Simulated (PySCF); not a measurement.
Gas-phase reaction: 4 S₂O = 2 SO₂ + S₆

Energies from PySCF, thermal terms from the rigid-rotor harmonic-oscillator model, ideal gas at 1 bar. † marks an energy on the PBE0/def2-TZVP geometry and frequencies; other levels use their own. MP2 freezes the core. 6-31G* has spherical d functions here. All species are closed-shell singlets. B3LYP is the form with VWN-RPA correlation. MP2 isn't extrapolated to the basis-set limit; its ΔH°(298 K) is -238.7 kJ in def2-SVP and -268.8 kJ in def2-TZVPP. The harmonic model lacks anharmonicity and excited electronic states, which grow with temperature; levels with a mode under 35 cm⁻¹ are left out.

ΔH° and ΔS° at 298 K: B3LYP/6-31G* -259 kJ, -214 J/K; HF/def2-TZVP† -371 kJ, -217 J/K; M06-2X/def2-TZVP† -332 kJ, -217 J/K; MP2/def2-TZVPP† -269 kJ, -217 J/K; PBE/def2-SVP -239 kJ, -209 J/K.

With the heat capacities included, give log10 K (1 bar) at 800, 1600, 1800, 2000, 2500 K from B3LYP/6-31G*, HF/def2-TZVP†, M06-2X/def2-TZVP†, MP2/def2-TZVPP†, PBE/def2-SVP.


```
T (K)  B3LYP/6-31G*  HF/def2-TZVP†  M06-2X/def2-TZVP†  MP2/def2-TZVPP†  PBE/def2-SVP
-----  ------------  -------------  -----------------  ---------------  ------------
800             6.1           13.2               10.6              6.5           5.0
1600           -1.9            1.5                0.2             -1.8          -2.4
1800           -2.8            0.3               -0.9             -2.7          -3.1
2000           -3.5           -0.7               -1.8             -3.4          -3.7
2500           -4.7           -2.5               -3.3             -4.7          -4.8
```
